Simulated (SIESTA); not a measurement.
Converging the k-point mesh: AlN (P3m1, 4 atoms in the cell)

```xyz
4
Lattice="1.5472 -2.6799 0.0000 1.5472 2.6799 0.0000 0.0000 0.0000 4.9551" Properties=species:S:1:pos:R:3 pbc="T T T"
Al     1.5472    -0.8933     2.5276
Al     1.5472     0.8933     0.0000
N      1.5472    -0.8933     4.3704
N      1.5472     0.8933     1.8928
```

Method of the run: SIESTA with GGA PBE, numerical atomic orbitals DZP, PseudoDojo PBE standard norm-conserving potentials (rewritten from UPF to PSML).

Base settings: XC.functional = GGA; XC.authors = PBE; potentials = PseudoDojo PBE standard; PAO.BasisSize = DZP; PAO.EnergyShift = 0.01 Ry; MeshCutoff = 400 Ry; kgrid.MonkhorstPack = 4 4 2; OccupationFunction = FD; ElectronicTemperature = 50 meV; MaxSCFIterations = 150.

Only quantities that move along the ladder and can be compared are tabulated.

The starting cell has typed, rounded lattice constants, without a prior relaxation at this level. Its lattice was rescaled by up to half a per cent. One atom was moved a little off its site on purpose. Values carry the incompleteness of an atom-centred basis. In the base run, with a pressure of about 9 GPa the cell is away from its equilibrium volume at this level. In the base run, forces exceed 1 eV/Å.

| kgrid.MonkhorstPack | free energy less the last step's (meV/atom) | pressure (GPa) | largest difference of a force vector from the last step's (eV/Å) | gap on the mesh (eV) |
|---|---|---|---|---|
| 2 2 1 | 250.11 | 9.79 | 0.437 | 4.497 |
| 2 2 2 | 306.89 | 10.08 | 0.387 | 4.465 |
| 3 3 2 | 49.37 | 9.68 | 0.081 | 4.514 |
| 4 4 2 | 7.03 | 9.45 | 0.024 | 4.529 |
| 4 4 3 | 7.97 | 9.61 | 0.020 | 4.528 |
| 5 5 3 | 2.12 | 9.70 | 0.003 | 4.532 |
| 6 6 3 | 1.06 | 9.71 | 0.002 | 4.532 |
| 6 6 4 | 0.39 | 9.65 | 0.001 | 4.533 |
| 7 7 4 | 0.08 | 9.64 | 0.000 | 4.533 |
| 8 8 4 | -0.03 | 9.64 | 0.001 | 4.533 |
| 9 9 5 | 0.04 | 9.65 | 0.000 | 4.533 |
| 10 10 5 | 0.01 | 9.65 | 0.000 | 4.533 |
| 12 12 7 | 0.00 | 9.65 | 0.000 | 4.533 |
| 14 14 8 | 0.00 | 9.65 | 0.000 | 4.533 |
| 16 16 9 | 0.00 | 9.65 | 0.000 | 4.533 |
| 19 19 11 | 0.00 | 9.65 | 0.000 | 4.533 |
| 24 24 13 | 0.00 | 9.65 | 0.000 | 4.533 |

Coarsest kgrid.MonkhorstPack that holds the forces within 0.005 eV/Å of the last step, with all finer ones: 5 5 3; the step before is off by 0.020 eV/Å.

Coarsest kgrid.MonkhorstPack that holds the pressure within 0.1 GPa of the last step, with all finer ones: 4 4 3; the step before is off by 0.20 GPa.

Coarsest kgrid.MonkhorstPack that holds the free energy within 0.5 meV/atom of the last step, with all finer ones: 6 6 4; the step before is off by 1.1 meV/atom.

Two neighbours can agree and both be off: 4 4 2 and 4 4 3 differ by 0.94 meV/atom in the free energy, yet lie about 8.0 meV/atom from the last step.
